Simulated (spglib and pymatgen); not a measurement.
**Sr2Bi2O5: one structure**

```cif
data_Bi4O10Sr4
_chemical_formula_sum 'Sr4 Bi4 O10'
_space_group_name_H-M_alt 'P21/m'
_space_group_IT_number 11
_space_group_name_Hall '-P 2yb'
_cell_length_a 7.40605
_cell_length_b 6.20753
_cell_length_c 7.67687
_cell_angle_alpha 90.000
_cell_angle_beta 104.591
_cell_angle_gamma 90.000
loop_
_atom_site_label
_atom_site_type_symbol
_atom_site_symmetry_multiplicity
_atom_site_Wyckoff_symbol
_atom_site_fract_x
_atom_site_fract_y
_atom_site_fract_z
_atom_site_occupancy
Sr1 Sr 2 e 0.39510 0.75000 0.35072 1
Sr2 Sr 2 e 0.63133 0.25000 0.15758 1
Bi1 Bi 2 e 0.11296 0.25000 0.53626 1
Bi2 Bi 2 e 0.12920 0.25000 0.02404 1
O1 O 2 e 0.01032 0.25000 0.25045 1
O2 O 4 f 0.31177 0.00953 0.57172 1
O3 O 4 f 0.32624 0.00944 0.09054 1
```

Q: Compute the powder pattern for neutron radiation (λ = 1.5401 Å).

A: Simulated powder pattern, neutron, λ = 1.5401 Å (kinematic, ideal powder, no thermal factors, coherent scattering alone; the 30 strongest lines at most, above 1 %, up to 2θ = 90°):

| 2θ (°) | d (Å) | I/Imax (%) | hkl |
|---|---|---|---|
| 23.93 | 3.715 | 20 | (002) |
| 24.02 | 3.701 | 26 | (-1 0 2)+(111) |
| 27.96 | 3.188 | 44 | (012) |
| 28.04 | 3.179 | 41 | (-1 1 2) |
| 28.73 | 3.104 | 100 | (210)+(020) |
| 31.37 | 2.848 | 25 | (120) |
| 37.61 | 2.389 | 19 | (300) |
| 38.32 | 2.346 | 29 | (220) |
| 41.81 | 2.158 | 65 | (122) |
| 41.97 | 2.150 | 65 | (-2 2 2) |
| 47.31 | 1.919 | 70 | (-1 0 4) |
| 48.00 | 1.893 | 14 | (320)+(-3 1 3) |
| 49.18 | 1.851 | 37 | (222)+(-2 0 4) |
| 49.42 | 1.842 | 35 | (-3 2 2) |
| 50.90 | 1.792 | 55 | (230)+(400) |
| 56.12 | 1.637 | 27 | (114) |
| 56.47 | 1.628 | 27 | (-3 1 4) |
| 58.95 | 1.565 | 25 | (322) |
| 59.25 | 1.558 | 26 | (-4 2 2) |
| 59.50 | 1.552 | 60 | (040)+(420) |
| 62.94 | 1.475 | 20 | (402) |
| 63.31 | 1.467 | 19 | (-5 0 2) |
| 71.87 | 1.312 | 24 | (134) |
| 72.18 | 1.307 | 24 | (-3 3 4) |
| 72.56 | 1.301 | 22 | (340)+(520) |
| 79.31 | 1.207 | 64 | (-1 4 4) |
| 82.06 | 1.173 | 39 | (440)+(610) |
| 84.07 | 1.150 | 21 | (026) |
| 84.40 | 1.146 | 22 | (-3 2 6) |
| 89.26 | 1.096 | 17 | (126) |

Coordinates from mp-760510 of the Materials Project (computed, not measured). By spglib and pymatgen, symprec 0.01 Å.
